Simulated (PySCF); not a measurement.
Gas-phase reaction: HF + C = CHF

Computed with PySCF (xtb for GFN2) and rigid-rotor harmonic-oscillator thermochemistry at 1 bar. † marks an energy on the PBE0/def2-TZVP geometry and frequencies; other levels use their own. CCSD(T) freezes the core. 6-31G* has spherical d functions here. Open shells (unrestricted): C (multiplicity 3, electronic degeneracy 9); the rest are closed-shell singlets. GFN2 has no spin-polarisation term. Spin-orbit splitting is ignored; it lowers the true energy and changes the entropy of C. B3LYP is the form with VWN-RPA correlation. CHF: computed as isolated molecules; such fragments, hydroxides, amides, oligomers or adducts are transient or little studied in the gas. CCSD(T) isn't extrapolated to the basis-set limit; its ΔH°(298 K) is -293.6 kJ in def2-SVP and -282.5 kJ in def2-TZVPP. The harmonic model lacks anharmonicity and excited electronic states, which grow with temperature; levels with a mode under 35 cm⁻¹ are left out.

ΔH° and ΔS° at 298 K: B3LYP/6-31G* -349 kJ, -109 J/K; BLYP/def2-TZVP† -322 kJ, -109 J/K; CCSD(T)/def2-TZVPP† -282 kJ, -109 J/K; GFN2-xTB -546 kJ, -109 J/K.

Problem. With the heat capacities included, give log10 K (1 bar) at 500, 800, 1400, 1600, 1800 K from B3LYP/6-31G*, BLYP/def2-TZVP†, CCSD(T)/def2-TZVPP†, GFN2-xTB.

Solution. 
| T (K) | B3LYP/6-31G* | BLYP/def2-TZVP† | CCSD(T)/def2-TZVPP† | GFN2-xTB |
|---|---|---|---|---|
| 500 | 30.7 | 27.8 | 23.8 | 51.2 |
| 800 | 16.9 | 15.1 | 12.5 | 29.7 |
| 1400 | 7.0 | 5.9 | 4.5 | 14.3 |
| 1600 | 5.3 | 4.4 | 3.1 | 11.7 |
| 1800 | 4.0 | 3.2 | 2.1 | 9.7 |
